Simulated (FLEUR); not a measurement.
A self-consistent single point of SnO₂ (Pnnm, 6 atoms in the cell) with FLEUR.

Computed with LDA (Perdew-Zunger), all-electron FLAPW (FLEUR), scalar-relativistic valence in FLEUR.

```
CELL_PARAMETERS angstrom
      4.79135     0.00000     0.00000
      0.00000     4.86999     0.00000
      0.00000     0.00000     3.24317
ATOMIC_POSITIONS crystal
  Sn 0.50000 0.50000 0.50000
  Sn 0.00000 0.00000 0.00000
  O  0.29185 0.32104 0.00000
  O  0.70815 0.67896 0.00000
  O  0.79185 0.17896 0.50000
  O  0.20815 0.82104 0.50000
```

Reference input (self-consistent single point, DFT, PBEsol, all-electron FLAPW (FLEUR), scalar-relativistic valence): Kmax = 4.5 1/bohr; GmaxXC = 13.5 1/bohr; xcFunctional = PBEs; jspins = 1; l_soc = F; mode = hist; fermiSmearingEnergy = 0.0001 Htr; mesh (inpgen div1-3) = 5 5 7; inpgen gamma flag = false; Gmax = 13.5 1/bohr; numbands = 0; maxIterBroyd = 40. This run's input differs from it in these lines:

```diff
@@ -18,3 +18,3 @@
 &comp jspins=1 /
-&exco xctyp='PBEs' /
+&exco xctyp='pz' /
 &kpt div1=5 div2=5 div3=7 /
@@ -31,3 +31,3 @@
       <coreElectrons ctail="T" frcor="F" kcrel="0" coretail_lmax="0"/>
-      <xcFunctional name="PBEs" relativisticCorrections="F"/>
+      <xcFunctional name="pz" relativisticCorrections="F"/>
       <magnetism jspins="1"/>
```

The program printed (abridged):

```
 Iteration:     1   Distance:      23.51832351 me/bohr^3
 Iteration:     2   Distance:      20.28608906 me/bohr^3
 Iteration:     3   Distance:       8.93820997 me/bohr^3
 Iteration:     4   Distance:       4.97573966 me/bohr^3
 Iteration:     5   Distance:       1.56630640 me/bohr^3
   [... 6 lines left out ...]
 Iteration:    12   Distance:       0.00052605 me/bohr^3
 Iteration:    13   Distance:       0.00008115 me/bohr^3
 Iteration:    14   Distance:       0.00007940 me/bohr^3
 Iteration:    15   Distance:       0.00000994 me/bohr^3
 Reset of history
 Run finished successfully
 Stop message:
   Structural relaxation: new displacements generated

[file out, last iteration]
             iter=     16
[...]
          total density-effective poten   -2.0892929367E+04
          total charge density-energy d   -3.5236184649E+02
 Updated energy parameters for spin:           1
[...]
 fermi energy and band-weighting factors:

[...]
FERMIE:
          first approx. to ef    (T=0)  :   0.212071 htr   (energy of the highest occ. eigenvalue)
          number of occ. states  (T=0)  :        936
          first approx. to seigv (T=0)  : -11.070792 htr
          sum of weights of occ. states :  26.000000
          sum of semicore charge        :   0.000000 e
FERHIS:  Fermi-Energy by histogram:
          bandgap                     :   0.023496 htr
   [... lines left out ...]
          charge neutrality (T=0)     :   0.000000    (zero if the highest occ. eigenvalue is "entirely" occupied)
 Direct bandgap for spin            1 :    2.3495853530229760E-002  Htr
 ---->    free energy=                    -12646.9036710937 htr
   [... lines left out ...]
      extrapolation for T->0
 ---->    total electron energy=          -12646.9036710937 htr
 ***** TOTAL FORCES ON ATOMS *****
 TOTAL FORCE FOR ATOM TYPE=  1  X=  4.527   Y=  4.601   Z=  3.064
                       FX_TOT= 0.000000 FY_TOT= 0.000000 FZ_TOT= 0.000000
 TOTAL FORCE FOR ATOM TYPE=  2  X=  2.643   Y=  2.955   Z=  0.000
                       FX_TOT= 0.003948 FY_TOT= 0.000636 FZ_TOT= 0.000000
```

The run converged in 15 iterations. FLEUR gives forces in its relaxation mode, with a further iteration, so its stop message speaks of a relaxation. Against the reference run the gap on the mesh goes from 0.684 to 0.639 eV.

The starting cell comes from a database of computed structures (which also holds hypothetical and non-ambient phases and stackings), without a prior relaxation at this level. Its lattice was rescaled by a random factor within 2.5 % of one. Values depend on the basis (sphere radii, cutoffs, local orbitals), which need not be converged.

Cost on one core of a shared machine: roughly 3 min.
